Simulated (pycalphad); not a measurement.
Source of the numbers: pycalphad with the COST 507 light-alloy database (1999); pressure 1 atm. The data set is of 1999 and partly superseded. Kinetics are ignored, which matters at the lower temperatures.

Molar enthalpy of Al-1.8Ta (at.%) in equilibrium (SER reference):

```
T (K)  H (kJ/mol)              phases
-----  ----------  ------------------
1850        56.71              liquid
1775        54.32              liquid
1700        51.94              liquid
1625        49.56              liquid
1575        47.97              liquid
1550        47.17              liquid
1475        44.14  liquid + AL3M_D022
1400        41.24  liquid + AL3M_D022
1325        38.54  liquid + AL3M_D022
1250        35.97  liquid + AL3M_D022
1175        33.48  liquid + AL3M_D022
1100        31.04  liquid + AL3M_D022
1025        28.63  liquid + AL3M_D022
950         26.23  liquid + AL3M_D022
925         15.51     fcc + AL3M_D022
900         14.67     fcc + AL3M_D022
875         13.85     fcc + AL3M_D022
800         11.47     fcc + AL3M_D022
725          9.21     fcc + AL3M_D022
650          7.02     fcc + AL3M_D022
575          4.90     fcc + AL3M_D022
500          2.85     fcc + AL3M_D022
```

Cooling from 1550 K to 925 K, across the freezing range, releases 31.7 kJ/mol, or 1060 J/g. The slope is 32 J/(mol K) in the liquid and 34 J/(mol K) just below the solidus, where it includes any heat of precipitation. Liquidus 1535 K, solidus 934 K. Changes were sought between steps of 25 K, so a narrower field can be missed.

Database names, with the compositions (at.%) that they take in these runs: AL3M_D022: Al 75 Ta 25.
